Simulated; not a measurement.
Unnamed-code run on PtS2 (P3m1, 3 atoms in the cell): self-consistent single point.

Method of the run: PBE (plane waves, PAW; the unnamed code).

```
PtS2
1.0
    1.76115    -3.05040     0.00000
    1.76115     3.05040     0.00000
    0.00000     0.00000     5.01480
Pt S
1 2
Cartesian
  0.00000   0.00000   0.05000
  1.76115   1.01680   1.15340
  1.76115  -1.01680   3.86140
```

Reference input (self-consistent single point, DFT, PBE, plane waves, default PAW files): basis.ecutwfc = 420 eV; kpoints.mp_grid.grid = 8 8 5; hamiltonian.xc = pbe; hamiltonian.pseudopotentials = {kind: paw} (the program's default PAW files); scf.occupations.method = fermi_dirac; scf.occupations.width = 0.05 eV. This run's input differs from it in these lines:

Input for the unnamed code:
```diff
@@ -12,3 +12,3 @@
 kpoints:
-  mp_grid: { grid: [8, 8, 5] }
+  mp_grid: { grid: [4, 4, 3] }
 hamiltonian:
```

Output (repeated stretches shortened):

```
SCF iter   1: F=—  HF=-14328.015503 eV  |F-HF|=—  |Δ(HF+E_count)|=         —  Δρ=3.16e-3  dr2=6.36e-3  ethr=1.77e-3  ⟨swp⟩=5.6  Hψ=862  notcnv=0
all-band conjugate gradients solve this SCF's bands
preconditioner: auto → Resta (q_TF=auto, 2.475 Å⁻¹)
SCF iter   2: F=—  HF=-14328.015127 eV  |F-HF|=—  |Δ(HF+E_count)|=   3.76e-4  Δρ=1.72e-3  dr2=2.04e-3  ethr=2.12e-5  ⟨swp⟩=2.0  Hψ=295  notcnv=0
SCF iter   3: F=—  HF=-14328.015179 eV  |F-HF|=—  |Δ(HF+E_count)|=   5.21e-5  Δρ=3.44e-4  dr2=5.21e-5  ethr=6.81e-6  ⟨swp⟩=2.0  Hψ=272  notcnv=0
SCF iter   4: F=—  HF=-14328.015133 eV  |F-HF|=—  |Δ(HF+E_count)|=   4.57e-5  Δρ=1.02e-4  dr2=9.84e-6  ethr=1.74e-7  ⟨swp⟩=2.0  Hψ=264  notcnv=0
SCF iter   5: F=—  HF=-14328.015137 eV  |F-HF|=—  |Δ(HF+E_count)|=   3.49e-6  Δρ=5.26e-5  dr2=2.32e-6  ethr=3.28e-8  ⟨swp⟩=2.0  Hψ=248  notcnv=0
SCF iter   6: F=—  HF=-14328.015136 eV  |F-HF|=—  |Δ(HF+E_count)|=   7.41e-8  Δρ=1.97e-5  dr2=3.50e-7  ethr=7.74e-9  ⟨swp⟩=2.0  Hψ=250  notcnv=0
SCF iter   7: F=-14328.015136 eV  HF=-14328.015137 eV  |F-HF|=5.24e-8  |Δ(HF+E_count)|=   7.38e-8  Δρ=1.06e-5  dr2=8.74e-8  ethr=3.33e-10  ⟨swp⟩=6.0  Hψ=746  notcnv=0
SCF 1 converged in 7 iterations: F = -14328.015136 eV  dr2 = 8.74e-8
Free energy (F): -14328.015136 eV
Internal energy: -14328.015129 eV  (E = F + TS)
E sigma→0 (E₀):  -14328.015133 eV
Entropy (-TS):   -0.000007 eV (-0.002 meV/atom)
Fermi energy:    11.625907 eV
--- Forces (eV/Å), atoms counted from 1 ---
  atom   1  Pt    -0.00000000     0.00000000    -1.02460234
  atom   2  S      0.00000000     0.00000000     1.86222038
  atom   3  S     -0.00000000     0.00000000    -0.83764012
--- Stress (GPa, compression-positive) ---
       14.666849      -0.000000       0.000000
       -0.000000      14.666849       0.000000
        0.000000       0.000000      10.135282
  P = ⅓ Tr σ = 13.1563 GPa (131.563 kbar)
  The stress holds the Pulay correction. Without it, at fixed plane waves, as pw.x and ABINIT print it: P = 13.1232 GPa
```

The run converged in 7 iterations. Against the reference run the free energy goes down by 5.4 meV/atom, the pressure goes from 13.40 to 13.16 GPa, the largest force goes from 1.844 to 1.862 eV/Å and the gap on the mesh goes from 0.953 to 0.976 eV.

The starting cell has typed, rounded lattice constants, without a prior relaxation at this level. Its lattice was rescaled by up to half a per cent. One atom was moved a little off its site on purpose. Spin-orbit coupling is off. With a pressure of about 13 GPa the cell is away from its equilibrium volume at this level. Forces in this geometry exceed 1 eV/Å. The unnamed code's pressure includes its estimate of the finite-basis (Pulay) stress. Another mesh or the band path of this cell gives a smaller gap, so this value is not converged in the mesh.
